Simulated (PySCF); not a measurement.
Gas-phase reaction: 2 HCOOH + 3 CH3OCH3 ⇌ 4 CH3CHO (ethanal) + 3 H2O

Computed with PySCF and rigid-rotor harmonic-oscillator thermochemistry at 1 bar. Table values come from the NASA 1993 polynomials. † marks an energy on the PBE0/def2-TZVP geometry and frequencies; other levels use their own. MP2 and CCSD(T) freeze the core. 6-31G* has spherical d functions here. All species are closed-shell singlets. B3LYP is the form with VWN-RPA correlation. For this reaction the table lies outside the span of B3LYP, CCSD(T), M06-2X, MP2, PBE0, r2SCAN, ωB97M-V, ωB97X-V in their largest bases here; which side is off was not settled. MP2 isn't extrapolated to the basis-set limit; its ΔH°(298 K) is -28.4 kJ in def2-SVP and -72.7 kJ in def2-TZVPP. CCSD(T) isn't extrapolated to the basis-set limit; its ΔH°(298 K) is -22.7 kJ in def2-SVP and -67.6 kJ in def2-TZVPP. The harmonic model lacks anharmonicity and excited electronic states, which grow with temperature; levels with a mode under 35 cm⁻¹ are left out. Internal rotation in HCOOH, CH3OCH3, CH3CHO (ethanal) is treated as a harmonic vibration of one conformer, which makes the entropy rough.

| level | ΔH°(298 K), kJ | minus table | ΔG°(1800 K), kJ |
|---|---|---|---|
| table | -80.8 | - | -661.1 |
| B3LYP/6-31G* | 68.5 | 149.3 | -542.9 |
| CCSD(T)/def2-SVP† | -22.7 | 58.1 | -627.6 |
| HF/6-31G* | 18.2 | 99.0 | -599.2 |
| MP2/def2-SVP† | -28.4 | 52.4 | -633.3 |
| PBE/def2-TZVP† | -33.2 | 47.6 | -638.1 |
| PBE0/def2-QZVP† | -46.0 | 34.8 | -650.9 |
| r2SCAN/def2-TZVP† | -21.7 | 59.1 | -626.6 |
| LDA/def2-TZVP† | 64.7 | 145.5 | -540.2 |
| ωB97X-V/def2-TZVP† | -13.9 | 66.9 | -618.8 |
